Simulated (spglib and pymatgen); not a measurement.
## Ce2Fe12Co5 structure problem

Given:

```xyz
19
Lattice="4.2115 2.4315 4.1811 -4.2115 2.4315 4.1811 0.0000 -4.8630 4.1811" Properties=species:S:1:pos:R:3 pbc="T T T"
Ce     0.0000     0.0000     8.2142
Ce     0.0000     0.0000     4.3290
Fe    -2.9906    -0.3169     8.3622
Fe    -1.2209     2.7484     8.3622
Fe     1.7697     2.4315     4.1811
Fe    -1.7697     2.4315     4.1811
Fe     1.2209     2.7484     8.3622
Fe     2.9906    -0.3169     8.3622
Fe    -2.1353     1.2328     6.3910
Fe     2.1353    -1.2328     6.1522
Fe     0.0000    -2.4657     6.3910
Fe     0.0000     2.4657     6.1522
Fe     2.1353     1.2328     6.3910
Fe    -2.1353    -1.2328     6.1522
Co     2.1057     3.6472     6.2716
Co     0.0000    -2.4315     2.0905
Co    -2.1057    -1.2157    10.4527
Co     0.0000     0.0000    11.3803
Co     0.0000     0.0000     1.1629
```

Reduce this cell to its standard setting and name the space group.

Trigonal, point group -3m, Pearson symbol hR19; the primitive cell holds 19 atoms. Sites, in one of the equivalent choices of origin:

Space group R-3m, hexagonal axes (No. 166); a = b = 8.4229 Å, c = 12.5432 Å, α = β = 90.00°, γ = 120.00°

```tsv
atom	site	symmetry	x	y	z
Ce	6c	3m	0.0000	0.0000	0.3451
Fe	18f	.2	0.0000	0.2899	0.0000
Fe	18h	.m	0.5023	0.0047	0.1571
Co	9d	.2/m	0.5000	0.5000	0.5000
Co	6c	3m	0.0000	0.0000	0.0927
```

Structure: Materials Project mp-1188210, relaxed with DFT. By spglib and pymatgen, symprec 0.01 Å.
